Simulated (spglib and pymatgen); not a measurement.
Space group I4/mmm (No. 139); a = b = 4.4292 Å, c = 8.7118 Å, α = β = γ = 90.00°

| atom | site | symmetry | x | y | z |
|---|---|---|---|---|---|
| Nb | 4c | mmm. | 0.0000 | 0.5000 | 0.0000 |
| Nb | 4e | 4mm | 0.0000 | 0.0000 | 0.2539 |
| N | 4d | -4m2 | 0.0000 | 0.5000 | 0.2500 |
| N | 2a | 4/mmm | 0.0000 | 0.0000 | 0.0000 |

Q: Generate every atomic position in the conventional cell.

A: 14 atoms, in fractional coordinates:

```
atom       x       y       z
----  ------  ------  ------
Nb    0.0000  0.5000  0.0000
Nb    0.0000  0.5000  0.5000
Nb    0.5000  0.0000  0.0000
Nb    0.5000  0.0000  0.5000
Nb    0.0000  0.0000  0.2539
Nb    0.0000  0.0000  0.7461
Nb    0.5000  0.5000  0.2461
Nb    0.5000  0.5000  0.7539
N     0.0000  0.5000  0.2500
N     0.0000  0.5000  0.7500
N     0.5000  0.0000  0.2500
N     0.5000  0.0000  0.7500
N     0.0000  0.0000  0.0000
N     0.5000  0.5000  0.5000
```

Coordinates from mp-569167 of the Materials Project (computed, not measured). Worked out with spglib and pymatgen to 0.01 Å.
